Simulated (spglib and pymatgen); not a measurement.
**Nb5Ge3B in P6₃/mcm**

Space group P6₃/mcm (No. 193); a = b = 7.759 Å, c = 5.359 Å, α = β = 90.00°, γ = 120.00°

| atom | site | symmetry | x | y | z |
|---|---|---|---|---|---|
| Nb | 4d | 3.2 | 0.3333 | 0.6667 | 0.0000 |
| Nb | 6g | m2m | 0.2443 | 0.2443 | 0.2500 |
| Ge | 6g | m2m | 0.5994 | 0.5994 | 0.2500 |
| B | 2b | -3.m | 0.0000 | 0.0000 | 0.0000 |

Question: List all atoms of the conventional cell.

Answer: 18 atoms, in fractional coordinates:

| atom | x | y | z |
|---|---|---|---|
| Nb | 0.3333 | 0.6667 | 0.0000 |
| Nb | 0.3333 | 0.6667 | 0.5000 |
| Nb | 0.6667 | 0.3333 | 0.0000 |
| Nb | 0.6667 | 0.3333 | 0.5000 |
| Nb | 0.0000 | 0.2443 | 0.7500 |
| Nb | 0.0000 | 0.7557 | 0.2500 |
| Nb | 0.2443 | 0.0000 | 0.7500 |
| Nb | 0.2443 | 0.2443 | 0.2500 |
| Nb | 0.7557 | 0.0000 | 0.2500 |
| Nb | 0.7557 | 0.7557 | 0.7500 |
| Ge | 0.0000 | 0.4006 | 0.2500 |
| Ge | 0.0000 | 0.5994 | 0.7500 |
| Ge | 0.4006 | 0.0000 | 0.2500 |
| Ge | 0.4006 | 0.4006 | 0.7500 |
| Ge | 0.5994 | 0.0000 | 0.7500 |
| Ge | 0.5994 | 0.5994 | 0.2500 |
| B | 0.0000 | 0.0000 | 0.0000 |
| B | 0.0000 | 0.0000 | 0.5000 |

Coordinates from mp-1105818 of the Materials Project (computed, not measured). Worked out with spglib and pymatgen to 0.01 Å.
